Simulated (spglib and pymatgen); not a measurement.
# CsSn: one structure

Consider the following.

```yaml
crystal:
  lattice:
    - [-6.13984, 6.13984, 10.03578]
    - [6.13984, -6.13984, 10.03578]
    - [6.13984, 6.13984, -10.03578]
  atoms:
    - { symbol: Cs, position: [0.87969, 0.37969, 0.25938] }
    - { symbol: Cs, position: [0.12969, 0.37031, 0.00000] }
    - { symbol: Cs, position: [0.12031, 0.62031, 0.74062] }
    - { symbol: Cs, position: [0.37031, 0.12969, 0.00000] }
    - { symbol: Cs, position: [0.87031, 0.87031, 0.24062] }
    - { symbol: Cs, position: [0.62031, 0.87969, 0.50000] }
    - { symbol: Cs, position: [0.62969, 0.62969, 0.75938] }
    - { symbol: Cs, position: [0.37969, 0.12031, 0.50000] }
    - { symbol: Cs, position: [0.12500, 0.73369, 0.10869] }
    - { symbol: Cs, position: [0.48369, 0.87500, 0.10869] }
    - { symbol: Cs, position: [0.62500, 0.01631, 0.89131] }
    - { symbol: Cs, position: [0.76631, 0.37500, 0.89131] }
    - { symbol: Cs, position: [0.62500, 0.51631, 0.39131] }
    - { symbol: Cs, position: [0.26631, 0.37500, 0.39131] }
    - { symbol: Cs, position: [0.12500, 0.23369, 0.60869] }
    - { symbol: Cs, position: [0.98369, 0.87500, 0.60869] }
    - { symbol: Sn, position: [0.59410, 0.25900, 0.45752] }
    - { symbol: Sn, position: [0.00900, 0.05148, 0.16490] }
    - { symbol: Sn, position: [0.80148, 0.13658, 0.54248] }
    - { symbol: Sn, position: [0.88658, 0.84410, 0.83510] }
    - { symbol: Sn, position: [0.65590, 0.61342, 0.16490] }
    - { symbol: Sn, position: [0.24100, 0.90590, 0.54248] }
    - { symbol: Sn, position: [0.44852, 0.49100, 0.83510] }
    - { symbol: Sn, position: [0.36342, 0.69852, 0.45752] }
    - { symbol: Sn, position: [0.15590, 0.99100, 0.04248] }
    - { symbol: Sn, position: [0.74100, 0.19852, 0.33510] }
    - { symbol: Sn, position: [0.94852, 0.11342, 0.95752] }
    - { symbol: Sn, position: [0.86342, 0.40590, 0.66490] }
    - { symbol: Sn, position: [0.09410, 0.63658, 0.33510] }
    - { symbol: Sn, position: [0.50900, 0.34410, 0.95752] }
    - { symbol: Sn, position: [0.30148, 0.75900, 0.66490] }
    - { symbol: Sn, position: [0.38658, 0.55148, 0.04248] }
```

Task: Find the space group, the conventional cell and the occupied Wyckoff positions.

Result: Tetragonal, point group 4/mmm, Pearson symbol tI64; the primitive cell holds 32 atoms. Sites, in one of the equivalent choices of origin:

Space group I4₁/acd, origin choice 1 (No. 142); a = 12.280 Å, b = 12.280 Å, c = 20.072 Å, α = 90.00°, β = 90.00°, γ = 90.00°

| atom | site | symmetry | x | y | z |
|---|---|---|---|---|---|
| Cs | 16f | ..2 | 0.1203 | 0.1203 | 0.7500 |
| Cs | 16e | .2. | 0.2500 | 0.1413 | 0.1250 |
| Sn | 32g | 1 | 0.0612 | 0.3963 | 0.1978 |

The structure is the DFT-relaxed one (GGA, GGA+U or r2SCAN) of Materials Project entry mp-11055. By spglib and pymatgen, symprec 0.01 Å.
